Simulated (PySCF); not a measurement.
Computed shifts of a molecule C₄H₅ClSi, PySCF with PBE/pcSseg-1, GIAO, gas phase, atoms alike by connectivity averaged where their shifts nearly agree, in ppm (number of nuclei): ¹³C: 142.1 (1), 124.8 (1), 119.4 (1), 98.9 (1). ²⁹Si: -43.5 (1). ¹H: 6.50 (1), 6.35 (1), 6.27 (1), 5.76 (2). References: ¹³C against TMS (σ = 182.0 ppm); ²⁹Si against TMS (σ = 335.4 ppm); ³⁵Cl against HCl (σ = 936.5 ppm); ¹H against TMS (σ = 31.49 ppm), references at their B3LYP-D3(BJ)/def2-TZVP geometries, non-relativistic (without spin–orbit terms, shifts of atoms bonded to Cl or Br come out too high). Geometry optimised at r2SCAN-D4/def2-SVP. The geometry has at least one imaginary mode, so it is a saddle point at that level. Other conformers were not sampled.

Problem. Pick the molecule that these values belong to.
A) C#C[Si@H](Cl)C=C
B) C#C/C([SiH3])=C\Cl
C) [SiH3]C#C/C=C\Cl
D) C=CC#C[SiH2]Cl

Solution. D, C=CC#C[SiH2]Cl
